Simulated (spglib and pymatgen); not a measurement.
## Hf2Te: a form to analyse

```cif
data_Hf16Te8
_chemical_formula_sum 'Hf16 Te8'
_space_group_name_H-M_alt 'C2/m'
_space_group_IT_number 12
_space_group_name_Hall '-C 2y'
_cell_length_a 15.23857
_cell_length_b 3.74364
_cell_length_c 10.08670
_cell_angle_alpha 90.000
_cell_angle_beta 90.351
_cell_angle_gamma 90.000
loop_
_atom_site_label
_atom_site_type_symbol
_atom_site_symmetry_multiplicity
_atom_site_Wyckoff_symbol
_atom_site_fract_x
_atom_site_fract_y
_atom_site_fract_z
_atom_site_occupancy
Hf1 Hf 4 i 0.25024 0.00000 0.61624 1
Hf2 Hf 4 i 0.22108 0.00000 0.12659 1
Hf3 Hf 4 i 0.41042 0.00000 0.34221 1
Hf4 Hf 4 i 0.08829 0.00000 0.42463 1
Te1 Te 4 i 0.08355 0.50000 0.20001 1
Te2 Te 4 i 0.36651 0.50000 0.12988 1
```

**Question.** List the strongest reflections for neutron radiation (λ = 1.5401 Å).

**Answer.** Simulated powder pattern, neutron, λ = 1.5401 Å (kinematic, ideal powder, no thermal factors, coherent scattering alone; the 30 strongest lines at most, above 1 %, up to 2θ = 90°):

| 2θ (°) | I/Imax (%) | hkl |
|---|---|---|
| 8.76 | 19 | (001) |
| 11.60 | 12 | (200) |
| 30.25 | 16 | (-1 1 2) |
| 34.58 | 100 | (-3 1 2) |
| 34.69 | 95 | (312) |
| 35.30 | 37 | (600) |
| 35.56 | 28 | (004) |
| 36.38 | 28 | (-6 0 1)+(113) |
| 37.60 | 29 | (204) |
| 40.06 | 24 | (-3 1 3) |
| 42.26 | 29 | (512) |
| 48.58 | 41 | (020) |
| 58.16 | 12 | (-6 0 5) |
| 60.58 | 22 | (-1 1 6) |
| 60.71 | 13 | (911)+(10 0 0) |
| 61.08 | 15 | (804) |
| 61.47 | 29 | (620) |
| 61.64 | 22 | (024) |
| 62.19 | 17 | (-6 2 1) |
| 62.82 | 12 | (-9 1 2) |
| 63.01 | 25 | (224) |
| 66.46 | 28 | (-9 1 3) |
| 68.58 | 32 | (516) |
| 70.14 | 16 | (-1 1 7) |
| 75.56 | 12 | (-7 1 6) |
| 79.10 | 16 | (-6 2 5) |
| 81.58 | 26 | (-3 3 2) |
| 81.65 | 25 | (332) |
| 81.66 | 21 | (824) |
| 84.34 | 11 | (-7 1 7)+(531) |

The structure is the DFT-relaxed one (GGA, GGA+U or r2SCAN) of Materials Project entry mp-567584. Worked out with spglib and pymatgen to 0.01 Å.
